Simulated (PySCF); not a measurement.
This singlet lies 1.49 eV below the relaxed triplet at the level B3LYP-D3(BJ)/def2-TZVP (PySCF).

B3LYP has the VWN-RPA correlation part, as in Gaussian. 

# C₂H₃GeN, SMILES `[Ge]([C]#N)[CH3]` (lower singlet) (charge 0, multiplicity 1)

Computed with B3LYP-D3(BJ)/def2-TZVP (PySCF).

The HOMO is -7.24 eV and the dipole moment is 4.13 D. The HOMO–LUMO gap comes out as 3.57 eV. The LUMO is -3.67 eV and the total energy comes out as -2209.8456 Ha. The cost comes out as about 40 core-seconds (a rough figure).

Bonded distances (Å): C1–Ge2 1.997, C1–H5 1.093, C1–H6 1.089, C1–H7 1.093, Ge2–C3 1.996, C3–N4 1.157. Bond angles (°): Ge2–C1–H5 109.6, Ge2–C1–H6 111.2, Ge2–C1–H7 109.7, H5–C1–H6 109.7, H5–C1–H7 106.9, H6–C1–H7 109.7, C1–Ge2–C3 93.7, Ge2–C3–N4 174.7.
Charge 0, spin multiplicity 1.
